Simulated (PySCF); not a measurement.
Gas-phase reaction: 2 B3O3F3 + 4 H → 2 BF3.H2O + O2 + 2 B2O

Energies from PySCF, thermal terms from the rigid-rotor harmonic-oscillator model, ideal gas at 1 bar. † marks an energy on the PBE0/def2-TZVP geometry and frequencies; other levels use their own. Open shells (unrestricted): H (multiplicity 2), O2 (multiplicity 3); the rest are closed-shell singlets. B3LYP is the form with VWN-RPA correlation. Adducts (BF3.H2O) have no counterpoise correction, and HF, PBE, BLYP, B3LYP and PBE0 lack dispersion. BF3.H2O: computed as isolated molecules; such fragments, hydroxides, amides, oligomers or adducts are transient or little studied in the gas. Strong static correlation: B2O.

```
level               ΔH°(298 K), kJ
------------------  --------------
B3LYP/def2-TZVP†              1404
BLYP/def2-TZVP†                  …
HF/def2-TZVP†                 1546
PBE/def2-SVP                     …
ωB97M-V/def2-TZVP†            1421
```

### Question
Fill in the missing entries.

### Answer

- BLYP/def2-TZVP†, ΔH°(298 K), kJ: 1347
- PBE/def2-SVP, ΔH°(298 K), kJ: 1543
